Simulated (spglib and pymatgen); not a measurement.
## Rb₂LiAlF₆ in Fm-3m

Space group Fm-3m (No. 225); a = 8.2279 Å, b = 8.2279 Å, c = 8.2279 Å, α = 90.00°, β = 90.00°, γ = 90.00°

| atom | site | symmetry | x | y | z |
|---|---|---|---|---|---|
| Rb | 8c | -43m | 0.2500 | 0.2500 | 0.2500 |
| Li | 4b | m-3m | 0.5000 | 0.5000 | 0.5000 |
| Al | 4a | m-3m | 0.0000 | 0.0000 | 0.0000 |
| F | 24e | 4m.m | 0.0000 | 0.0000 | 0.2258 |

Task: Expand the sites to the full conventional cell.

Result: 40 atoms, in fractional coordinates:

```json
[
 {"atom": "Rb", "x": "0.2500", "y": "0.2500", "z": "0.2500"},
 {"atom": "Rb", "x": "0.2500", "y": "0.2500", "z": "0.7500"},
 {"atom": "Rb", "x": "0.2500", "y": "0.7500", "z": "0.2500"},
 {"atom": "Rb", "x": "0.2500", "y": "0.7500", "z": "0.7500"},
 {"atom": "Rb", "x": "0.7500", "y": "0.2500", "z": "0.2500"},
 {"atom": "Rb", "x": "0.7500", "y": "0.2500", "z": "0.7500"},
 {"atom": "Rb", "x": "0.7500", "y": "0.7500", "z": "0.2500"},
 {"atom": "Rb", "x": "0.7500", "y": "0.7500", "z": "0.7500"},
 {"atom": "Li", "x": "0.0000", "y": "0.0000", "z": "0.5000"},
 {"atom": "Li", "x": "0.0000", "y": "0.5000", "z": "0.0000"},
 {"atom": "Li", "x": "0.5000", "y": "0.0000", "z": "0.0000"},
 {"atom": "Li", "x": "0.5000", "y": "0.5000", "z": "0.5000"},
 {"atom": "Al", "x": "0.0000", "y": "0.0000", "z": "0.0000"},
 {"atom": "Al", "x": "0.0000", "y": "0.5000", "z": "0.5000"},
 {"atom": "Al", "x": "0.5000", "y": "0.0000", "z": "0.5000"},
 {"atom": "Al", "x": "0.5000", "y": "0.5000", "z": "0.0000"},
 {"atom": "F", "x": "0.0000", "y": "0.0000", "z": "0.2258"},
 {"atom": "F", "x": "0.0000", "y": "0.0000", "z": "0.7742"},
 {"atom": "F", "x": "0.0000", "y": "0.2258", "z": "0.0000"},
 {"atom": "F", "x": "0.0000", "y": "0.2742", "z": "0.5000"},
 {"atom": "F", "x": "0.0000", "y": "0.5000", "z": "0.2742"},
 {"atom": "F", "x": "0.0000", "y": "0.5000", "z": "0.7258"},
 {"atom": "F", "x": "0.0000", "y": "0.7258", "z": "0.5000"},
 {"atom": "F", "x": "0.0000", "y": "0.7742", "z": "0.0000"},
 {"atom": "F", "x": "0.2258", "y": "0.0000", "z": "0.0000"},
 {"atom": "F", "x": "0.2258", "y": "0.5000", "z": "0.5000"},
 {"atom": "F", "x": "0.2742", "y": "0.0000", "z": "0.5000"},
 {"atom": "F", "x": "0.2742", "y": "0.5000", "z": "0.0000"},
 {"atom": "F", "x": "0.5000", "y": "0.0000", "z": "0.2742"},
 {"atom": "F", "x": "0.5000", "y": "0.0000", "z": "0.7258"},
 {"atom": "F", "x": "0.5000", "y": "0.2258", "z": "0.5000"},
 {"atom": "F", "x": "0.5000", "y": "0.2742", "z": "0.0000"},
 {"atom": "F", "x": "0.5000", "y": "0.5000", "z": "0.2258"},
 {"atom": "F", "x": "0.5000", "y": "0.5000", "z": "0.7742"},
 {"atom": "F", "x": "0.5000", "y": "0.7258", "z": "0.0000"},
 {"atom": "F", "x": "0.5000", "y": "0.7742", "z": "0.5000"},
 {"atom": "F", "x": "0.7258", "y": "0.0000", "z": "0.5000"},
 {"atom": "F", "x": "0.7258", "y": "0.5000", "z": "0.0000"},
 {"atom": "F", "x": "0.7742", "y": "0.0000", "z": "0.0000"},
 {"atom": "F", "x": "0.7742", "y": "0.5000", "z": "0.5000"}
]
```

Coordinates from mp-1113747 of the Materials Project (computed, not measured). Analysis: spglib and pymatgen, 0.01 Å.
